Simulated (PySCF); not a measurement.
Gas-phase reaction: 2 H2BNH2 = 2 BH3 + 2 N + H2

Method: PySCF energies plus ideal-gas RRHO corrections (1 bar). † marks an energy on the PBE0/def2-TZVP geometry and frequencies; other levels use their own. MP2 freezes the core. Open shells (unrestricted): N (multiplicity 4); the rest are closed-shell singlets. B3LYP is the form with VWN-RPA correlation. H2BNH2: computed as isolated molecules; such fragments, hydroxides, amides, oligomers or adducts are transient or little studied in the gas. MP2 isn't extrapolated to the basis-set limit; its ΔH°(298 K) is 1259.5 kJ in def2-SVP and 1309.0 kJ in def2-TZVPP. The harmonic model lacks anharmonicity and excited electronic states, which grow with temperature; levels with a mode under 35 cm⁻¹ are left out.

| level | ΔE electronic, kJ | ΔH°(298 K), kJ | ΔS°(298 K), J/K | ΔG°(1600 K), kJ |
|---|---|---|---|---|
| B3LYP/def2-TZVP† | 1386 | 1317 | 357 | 713 |
| HF/def2-TZVP† | 832 | 762 | 357 | 159 |
| M06-2X/def2-TZVP† | 1384 | 1315 | 357 | 711 |
| MP2/def2-SVP† | 1329 | 1259 | 357 | 656 |
| PBE0/def2-SVP† | 1438 | 1369 | 357 | 765 |
| PBE0/def2-TZVP | 1414 | 1345 | 357 | 741 |
| r2SCAN/def2-TZVP† | 1380 | 1310 | 357 | 707 |
ΔH° is lowest at HF/def2-TZVP† and highest at PBE0/def2-SVP†. No reference value is set beside these.
